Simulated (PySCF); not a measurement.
Gas-phase reaction: 2 CClF3 + CCl2 = 2 CF3 + CCl4

Method: PySCF energies plus ideal-gas RRHO corrections (1 bar). The comparison is the NASA 1993 polynomial table, which mixes measured and estimated data. † marks an energy on the PBE0/def2-TZVP geometry and frequencies. Open shells (unrestricted): CF3 (multiplicity 2); the rest are closed-shell singlets. The table's entry may be an old estimate for CClF3, CCl2, CF3 (not checked at source).

PBE/def2-TZVP† gives ΔH°(298 K) = 152.3 kJ.

Q: What does BLYP/def2-TZVP† give, and where does the table lie?

A: BLYP/def2-TZVP†: 160.4 kJ. Table: 141.0 kJ.
